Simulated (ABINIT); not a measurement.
ABINIT run on a (001) slab of TiAl (cut from a parent of space group no. 123; 4 atoms in the cell): self-consistent single point.

Computed with PBE, PAW (JTH v2.0 PBE PAW) (plane waves; ABINIT).

The change in words: lattice scaled in the plane by 0.98. Reference geometry:
```yaml
crystal:
  lattice:
    - [2.86106, 0.00000, 0.00000]
    - [0.00000, 2.86106, 0.00000]
    - [0.00000, 0.00000, 20.09960]
  atoms:
    - { symbol: Ti, position: [0.50000, 0.50000, 0.34827] }
    - { symbol: Ti, position: [0.50000, 0.50000, 0.55058] }
    - { symbol: Al, position: [0.00000, 0.00000, 0.44942] }
    - { symbol: Al, position: [0.00000, 0.00000, 0.65173] }
```

Reference input (self-consistent single point, DFT, PBE, plane waves, PAW (JTH v2.0 PBE PAW)): pseudos = [Ti.GGA_PBE-JTH.xml, Al.GGA_PBE-JTH.xml]; ecut = 30 Ha; pawecutdg = 60 Ha; occopt = 3; tsmear = 0.00183747 Ha; ngkpt = 8 8 1; nshiftk = 1; shiftk = 0 0 0; potentials = JTH v2.0 PBE PAW; nband = 21; kptopt = 1; nstep = 60. This run's input differs from it in these lines:

```diff
@@ -3,3 +3,3 @@
 pseudos "Ti.GGA_PBE-JTH.xml, Al.GGA_PBE-JTH.xml"
-acell 5.4066236056 5.4066236056 37.9827392145
+acell 5.2984915870 5.2984915870 37.9827392145
 rprim
@@ -13,4 +13,4 @@
 xcart
-         2.7033118028    2.7033118028   13.2280966553
-         2.7033118028    2.7033118028   20.9124605913
+         2.6492457935    2.6492457935   13.2280966553
+         2.6492457935    2.6492457935   20.9124605913
          0.0000000000    0.0000000000   17.0702786233
```

Log, with long lists cut:

```
--- !BeginCycle
solver: {iscf: 17, nstep: 60, nline: 4, wfoptalg: 10, }
tolerances: {tolvrs: 1.00E-08, }
...

     iter   Etot(hartree)      deltaE(h)  residm     nres2
 ETOT  1  -120.64290354745    -1.206E+02 4.715E+00 2.270E+01
 ETOT  2  -121.69071819900    -1.048E+00 1.903E-01 1.545E+02
 ETOT  3  -121.56956756319     1.212E-01 4.976E-01 5.629E+01
 ETOT  4  -121.54068564050     2.888E-02 3.876E-02 2.345E+01
 ETOT  5  -121.50182692235     3.886E-02 3.457E-02 6.581E+00
   [... 23 lines left out ...]
 ETOT 29  -121.49292286156    -1.131E-07 2.852E-05 1.649E-07
 ETOT 30  -121.49292292324    -6.168E-08 1.927E-04 5.009E-08
 ETOT 31  -121.49292293181    -8.571E-09 3.984E-05 2.158E-08
 ETOT 32  -121.49292293663    -4.819E-09 2.561E-04 3.285E-09
 At SCF step   32       nres2   =  3.28E-09 < tolvrs=  1.00E-08 =>converged.

 Cartesian components of stress tensor (hartree/bohr^3)
  sigma(1 1)=  4.29085582E-05  sigma(3 2)=  0.00000000E+00
  sigma(2 2)=  4.29085582E-05  sigma(3 1)=  0.00000000E+00
  sigma(3 3)=  3.57856669E-05  sigma(2 1)=  0.00000000E+00

 ----iterations are completed or convergence reached----

 reduced coordinates (array xred) for    4 atoms
       0.500000000000      0.500000000000      0.348266000001
       0.500000000000      0.500000000000      0.550578000002
       0.000000000000      0.000000000000      0.449422000001
       0.000000000000      0.000000000000      0.651733999999
 cartesian forces (eV/Angstrom) at end:
    1     -0.00000000000000    -0.00000000000000     0.35179552606371
   [... lines left out ...]
 Fermi (or HOMO) energy (eV) =   1.08383   Average Vxc (eV)=  -5.45382
   [... lines left out ...]
'-kT*entropy'       : -1.75851177867520E-03
total_energy        : -1.21492923905368E+02
total_energy_eV     : -3.30599058866275E+03
...

-Cartesian components of stress tensor (GPa)         [Pressure= -1.1926E+00 GPa]
- sigma(1 1)=  1.26241315E+00  sigma(3 2)=  0.00000000E+00
- sigma(2 2)=  1.26241315E+00  sigma(3 1)=  0.00000000E+00
- sigma(3 3)=  1.05285049E+00  sigma(2 1)=  0.00000000E+00

 Calculation completed.
```

The run converged in 32 iterations. 

The starting cell comes from a database of computed structures (which also holds hypothetical and non-ambient phases and stackings), without a prior relaxation at this level. The slab is cut from that crystal, and its faces are unrelaxed. Its lattice was rescaled in the plane by a random factor within 2.5 % of one. For this run, on top of that: lattice scaled in the plane by 0.98. Spin polarisation is off. The two faces of this cut differ, and no dipole correction was used.

These are the values that this program gave, and no reference: the one-centre exchange-correlation terms come from a truncated expansion.

Cost on one core of a shared machine: roughly 3 min.
